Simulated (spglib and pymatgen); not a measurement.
The cell below is in an arbitrary setting: basis, origin, orientation and order of atoms are not standard.

```xyz
22
Lattice="5.6006 3.5964 11.7269 0.0000 0.0000 11.7269 11.2013 0.0000 0.0000" Properties=species:S:1:pos:R:3 pbc="T T T"
Ba    13.2253     3.4963    11.7736
Ba    13.2253     3.4963    17.6371
Ba     8.6372     3.4963    11.7736
Ba     8.6372     3.4963    17.6371
Ge    10.9313     1.0981    12.6792
Ge     3.2523     2.0066    14.7053
Ge     5.3306     2.2980    10.8680
Ge     8.8530     1.3896     8.8419
Ge     7.4089     2.0066    14.7053
Ge    10.9313     1.0981     5.0046
Ge     5.3306     2.2980    18.5426
Ge    13.0095     1.3896     8.8419
Ir    15.1052     2.5577     8.8419
Ir     9.5045     0.8385     2.9784
Ir    12.3580     0.8385     2.9784
Ir     5.3306     2.2145    16.1142
Ir     6.7573     2.5577     8.8419
Ir    10.9313     1.1817    10.2507
Ir     5.3306     2.2145    13.2965
Ir    10.9313     1.1817     7.4330
Mg    10.9313     3.3600    14.7053
Mg     5.3306     0.0362     8.8419
```

Problem. Find the space group, the conventional cell and the occupied Wyckoff positions.

Solution. Orthorhombic, point group mmm, Pearson symbol oS44; the primitive cell holds 22 atoms. Sites, in one of the equivalent choices of origin:

Space group Cmcm (No. 63); a = 11.2013 Å, b = 7.1927 Å, c = 11.7269 Å, α = β = γ = 90.00°

| atom | site | symmetry | x | y | z |
|---|---|---|---|---|---|
| Ba | 8e | 2.. | 0.2048 | 0.0000 | 0.0000 |
| Mg | 4c | m2m | 0.0000 | 0.0190 | 0.2500 |
| Ge | 8g | ..m | 0.3145 | 0.2071 | 0.2500 |
| Ge | 8f | m.. | 0.0000 | 0.3334 | 0.0772 |
| Ir | 8g | ..m | 0.1274 | 0.3695 | 0.2500 |
| Ir | 8f | m.. | 0.0000 | 0.6782 | 0.1299 |

The structure is the DFT-relaxed one (GGA, GGA+U or r2SCAN) of Materials Project entry mp-1190166. By spglib and pymatgen, symprec 0.01 Å.
